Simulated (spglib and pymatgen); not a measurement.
Space group Pnma (No. 62); a = 4.8557 Å, b = 3.7048 Å, c = 6.9665 Å, α = β = γ = 90.00°

```json
[
 {"atom": "Co", "site": "4c", "symmetry": ".m.", "x": "0.1725", "y": "0.2500", "z": "0.4364"},
 {"atom": "Co", "site": "4c", "symmetry": ".m.", "x": "0.0358", "y": "0.2500", "z": "0.7786"},
 {"atom": "Si", "site": "4c", "symmetry": ".m.", "x": "0.2009", "y": "0.2500", "z": "0.1037"}
]
```

Question: List the strongest reflections for Cu Kα1 radiation (λ = 1.54056 Å).

Answer: Simulated powder pattern, Cu Kα1, λ = 1.54056 Å (kinematic, ideal powder, no thermal factors, no anomalous dispersion; the 30 strongest lines at most, above 1 %, up to 2θ = 90°):

```tsv
2θ (°)	I/Imax (%)	hkl
22.30	3.0	(101)
27.24	8.7	(011)
31.58	5.0	(102)
32.99	20	(111)
40.06	18	(112)
43.15	13	(103)
44.58	53	(210)
45.50	38	(202)
46.09	100	(013)
46.55	70	(211)
49.14	50	(020)
49.97	11	(113)
54.65	23	(203)
56.05	2.8	(104)
58.49	5.4	(301)
65.95	6.7	(204)
67.43	6.2	(123)
69.20	19	(222)
70.22	3.4	(105)
76.54	16	(223)
79.82	3.8	(321)
80.20	6.9	(401)
83.12	3.8	(006)
84.21	6.3	(215)
85.19	2.5	(411)
86.02	13	(314)+(106)
86.47	6.1	(224)
88.82	6.4	(230)
89.40	12	(412)
89.90	13	(033)
```

Structure: Materials Project mp-19905, relaxed with DFT. By spglib and pymatgen, symprec 0.01 Å.
